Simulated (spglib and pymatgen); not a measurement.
A powder of CeZnPO is trigonal.

Simulated powder pattern, Cu Kα, λ = 1.54184 Å (kinematic, ideal powder, no thermal factors, no anomalous dispersion; the 18 strongest lines at most, above 1 %, up to 2θ = 90°):

| 2θ (°) | I/Imax (%) |
|---|---|
| 25.87 | 14 |
| 25.97 | 19 |
| 26.45 | 17 |
| 28.30 | 100 |
| 29.62 | 79 |
| 32.90 | 30 |
| 34.73 | 34 |
| 34.81 | 15 |
| 39.06 | 47 |
| 45.51 | 81 |
| 53.09 | 12 |
| 54.30 | 24 |
| 54.47 | 16 |
| 55.25 | 14 |
| 57.13 | 12 |
| 58.49 | 43 |
| 73.62 | 13 |
| 84.13 | 13 |

Task: Assign Miller indices and find the cell.

Result: Centring R, a = 3.986 Å, b = 3.986 Å, c = 30.996 Å, α = 90.00°, β = 90.00°, γ = 120.00°. Lines: 25.87° (0009), 25.97° (1 0 -1 1), 26.45° (0 1 -1 2), 28.30° (1 0 -1 4), 29.62° (0 1 -1 5), 32.90° (1 0 -1 7), 34.73° (0 0 0 12), 34.81° (0 1 -1 8), 39.06° (1 0 -1 10), 45.51° (1 1 -2 0), 53.09° (1 1 -2 9), 54.30° (1 0 -1 16), 54.47° (0 2 -2 4), 55.25° (2 0 -2 5), 57.13° (0 1 -1 17), 58.49° (1 1 -2 12), 73.62° (2 1 -3 4), 84.13° (3 0 -3 0). The structure behind the pattern has space group R-3m, hexagonal axes (No. 166); the lines alone need not fix it.

The structure is the DFT-relaxed one (GGA, GGA+U or r2SCAN) of Materials Project entry mp-13207. (spglib and pymatgen; tolerance 0.01 Å.)
